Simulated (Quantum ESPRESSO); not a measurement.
# E(M) of YbRh

Aim: the energy of YbRh as a function of the total spin moment of its primitive cell.

Program: Quantum ESPRESSO 7.5. Level of theory: PBE; plane waves with SSSP 1.3 efficiency PBE potentials, no spin-orbit coupling. Results are calculated unless marked as measured.

Report form: the programs' logs are mostly left out.

## 1. The structure

Symmetry: Pm-3m, No. 221, cubic system. Conventional cell: a = 3.321 Å, b = 3.321 Å, c = 3.321 Å, α = 90.00°, β = 90.00°, γ = 90.00°. Yb has 8 Rh at 2.88 Å nearest. Nearest to Rh lie 8 Yb at 2.88 Å. Farther neighbours are not listed.

As a file:

```cif
data_structure
_symmetry_space_group_name_H-M 'Pm-3m'
_symmetry_Int_Tables_number 221
_cell_length_a 3.3208
_cell_length_b 3.3208
_cell_length_c 3.3208
_cell_angle_alpha 90.000
_cell_angle_beta 90.000
_cell_angle_gamma 90.000
_cell_volume 36.62
loop_
_atom_site_label
_atom_site_type_symbol
_atom_site_symmetry_multiplicity
_atom_site_Wyckoff_symbol
_atom_site_fract_x
_atom_site_fract_y
_atom_site_fract_z
_atom_site_occupancy
Yb1 Yb 1 b 0.50000 0.50000 0.50000 1
Rh1 Rh 1 a 0.00000 0.00000 0.00000 1
```

The cell comes from Materials Project 2023-11-01, a database of computed structures, and need not be the stable phase.

## 2. No moment imposed

The input, pw.in:

```
&CONTROL
  calculation = 'scf'
  prefix = 'pwscf'
  outdir = './tmp'
  pseudo_dir = './pseudo'
  disk_io = 'nowf'
/
&SYSTEM
  ibrav = 0
  nat = 2
  ntyp = 2
  ecutwfc = 60
  ecutrho = 400
  nbnd = 29
  occupations = 'smearing'
  smearing = 'fd'
  degauss = 0.00734986
  nspin = 2
  starting_magnetization(1) = 0.0417
  starting_magnetization(2) = 0
/
&ELECTRONS
  conv_thr = 4d-09
  electron_maxstep = 150
  mixing_beta = 0.3
/
ATOMIC_SPECIES
Yb    173.0540 Yb.paw.z_24.atompaw.wentzcovitch.v1.2.upf
Rh    102.9055 Rh_ONCV_PBE-1.0.oncvpsp.upf
CELL_PARAMETERS angstrom
   3.3207540000    0.0000000000    0.0000000000
   0.0000000000    3.3207540000    0.0000000000
   0.0000000000    0.0000000000    3.3207540000
ATOMIC_POSITIONS crystal
Yb      0.5000000000    0.5000000000    0.5000000000
Rh      0.0000000000    0.0000000000    0.0000000000
K_POINTS automatic
8 8 8 0 0 0
```

Command:

```
OMP_NUM_THREADS=1 mpirun -n 2 pw.x -nk 2 -in pw.in > pw.out
```

Run time: 54 s. Hardware: 2 MPI ranks of Arm Neoverse V2, shared host; peak memory 0.45 GiB; 1.8 min of CPU time.

Spin moment in the atom's sphere by atom:

```
atom  spin moment in the atom's sphere (μB)
 Yb1                                  0.333
 Rh2                                  0.026
```

Read from the output:

| Item | Value |
| --- | --- |
| smearing term TS | 0.1606 eV |
| magnetization | 0.351 μB |
| absolute magnetization | 0.369 μB |
| final state | ferromagnetic |

## 3. Moment fixed at 0 μB

The two spin channels are filled to separate Fermi energies, so that the total moment meets the target. Half of the up one less the down one is the slope dE/dM.

Changes to pw.in since step 2:

```diff
@@ -18,4 +18,5 @@
   nspin = 2
-  starting_magnetization(1) = 0.0417
+  starting_magnetization(1) = 0.0021
   starting_magnetization(2) = 0
+  tot_magnetization = 0
 /
```

The job ended after 49 s (2 MPI ranks; peak memory 0.27 GiB; 97 s of CPU time).

This step gave:

| Quantity | Value |
| --- | --- |
| magnetization | 0 μB |
| absolute magnetization | 0 μB |
| half the difference of the two Fermi energies | 0 meV |
| largest moment | 0 μB |

## 4. Moment fixed at 0.159 μB

Changes to pw.in since step 3:

```diff
@@ -18,5 +18,5 @@
   nspin = 2
-  starting_magnetization(1) = 0.0021
+  starting_magnetization(1) = 0.0066
   starting_magnetization(2) = 0
-  tot_magnetization = 0
+  tot_magnetization = 0.159
 /
```

The job ended after 50 s (2 MPI ranks; peak memory 0.45 GiB).

Spin moment in the atom's sphere by atom:

```
atom  spin moment in the atom's sphere (μB)
 Yb1                                  0.158
 Rh2                                  0.008
```

Numbers from this step:

```yaml
magnetization: 0.159 μB
absolute_magnetization: 0.175 μB
half_the_difference_of_the_two_fermi_energies: -12.5 meV
```

## 5. Moment fixed at 0.317 μB

Changes to pw.in since step 4:

```diff
@@ -18,5 +18,5 @@
   nspin = 2
-  starting_magnetization(1) = 0.0066
+  starting_magnetization(1) = 0.0132
   starting_magnetization(2) = 0
-  tot_magnetization = 0.159
+  tot_magnetization = 0.317
 /
```

Run time: 45 s. Hardware: 2 MPI ranks; peak memory 0.33 GiB.

This step gave:

```
magnetization                                 : 0.317 μB
absolute magnetization                        : 0.337 μB
half the difference of the two Fermi energies : -6.8 meV
largest moment                                : 0.3043 μB
```

## 6. An input with a fault

As a test, an input with a fault in it is run.

Changes to pw.in since step 5:

```diff
@@ -18,5 +18,4 @@
   nspin = 2
-  starting_magnetization(1) = 0.0132
+  starting_magnetization(1) = 0.0417
   starting_magnetization(2) = 0
-  tot_magnetization = 0.317
 /
@@ -24,3 +23,3 @@
   conv_thr = 4d-09
-  electron_maxstep = 150
+  electron_maxstep = 60
   mixing_beta = 0.3
@@ -30,3 +29,3 @@
 Rh    102.9055 Rh_ONCV_PBE-1.0.oncvpsp.upf
-CELL_PARAMETERS angstrom
+CELL_PARAMETERS bohr
    3.3207540000    0.0000000000    0.0000000000
```

The job ended after 28 s (2 MPI ranks; peak memory 0.23 GiB; 55 s of CPU time).

The run converged, but its input is faulty, so its numbers are not to be trusted.

The fault in the input: cell vectors in angstrom declared as bohr.

The two runs compared:

```
                   quantity  this run  same start on sound input  difference
        largest moment (μB)         0                    0.33306      -0.333
         magnetization (μB)         0                      0.351      -0.351
absolute magnetization (μB)         0                      0.369      -0.369
```

The two runs differ clearly in the largest moment: 0 μB against 0.333 μB.

## 7. All moments

The runs not shown differ in the target, the start and the number of states alone. The point at 0.35 μB is the free run, entered with slope zero.

The energy over the lowest by total spin moment:

```
total spin moment (μB a cell)  energy over the lowest (meV a cell)
                        0.000                                 3.15
                        0.159                                 2.06
                        0.317                                0.124
                        0.351                                    0
                        0.476                                 2.94
                        0.634                                 20.5
                        0.793                                 56.5
                        0.951                                  110
```

Table of dE/dM by total spin moment:

```
total spin moment (μB a cell)  dE/dM (meV/μB)
                        0.000          0.0131
                        0.159           -12.5
                        0.317           -6.79
                        0.351               0
                        0.476            55.6
                        0.634             168
                        0.793             285
                        0.951             381
```

The largest site moment by total spin moment:

```
total spin moment (μB a cell)  largest site moment (μB)
                        0.000                    3.4e-5
                        0.159                     0.158
                        0.317                     0.304
                        0.351                     0.333
                        0.476                     0.421
                        0.634                     0.495
                        0.793                     0.548
                        0.951                     0.584
```

## 8. What came out

| Property | Result |
| --- | --- |
| moment of the free run | 0.35 μB a cell |
| energy at zero total moment | 3.15 meV a cell over the lowest |
| ΔE/ΔM² from the lowest point to 0.63 and to 0.16 μB | 256 and 56 meV/μB² |

What this shows: At zero total moment the site moments vanish, so the 3.1 meV a cell is the energy of forming them. The points show one minimum alone. The cell holds one seeded atom, so opposed orders, which may lie lower, cannot form in it. Open 4f shells have many stationary orbital fillings, so the state need not be the lowest, and spin-only moments miss the orbital part. Without a U the 4f states are treated as itinerant, which they seldom are. Energies are free energies at an electronic temperature of 1160 K, which lowers moments and differences where the moments are itinerant.

[Logs and program files are shortened in this print: banners, set-up blocks, solver, clock and traceback lines can be left out without a mark of their own.]

[Logs are printed without paths, hosts, clocks, repeated set-up lines and the standing remarks that a program may print on its own settings, such as how far it seeks lower states.]

[Hosts, paths, dates, database ids (printed as entryN), source tags and the programs' standing remarks are cut or masked in the printed files.]

[Where a cell is said to come from a database of computed structures, the database is the Materials Project.]
